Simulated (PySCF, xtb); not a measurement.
C5H7N, SMILES CC/C=C\C#N. One conformer was computed; it need not be the lowest.

Harmonic wavenumbers (cm⁻¹) from GFN2-xTB run with xtb at its own minimum, in rising order: 46, 139, 194, 229, 347, 385, 540, 644, 773, 833, 910, 917, 989, 1064, 1081, 1111, 1218, 1238, 1298, 1354, 1411, 1468, 1498, 1502, 1668, 2369, 2945, 2994, 3032, 3039, 3047, 3050, 3063.

**Question.** What does B3LYP-D3(BJ)/def2-SVP in PySCF give at its own minimum? (The exact figures need the calculation; the answer reports its results.)

**Answer.** 53, 145, 216, 246, 368, 396, 579, 669, 765, 807, 871, 968, 1002, 1033, 1085, 1133, 1239, 1281, 1329, 1396, 1411, 1458, 1471, 1481, 1698, 2353, 3022, 3032, 3090, 3115, 3124, 3152, 3182. Paired by order, the mean absolute difference is 34 cm⁻¹ and the zero-point energies are 66.3 and 67.4 kcal/mol.
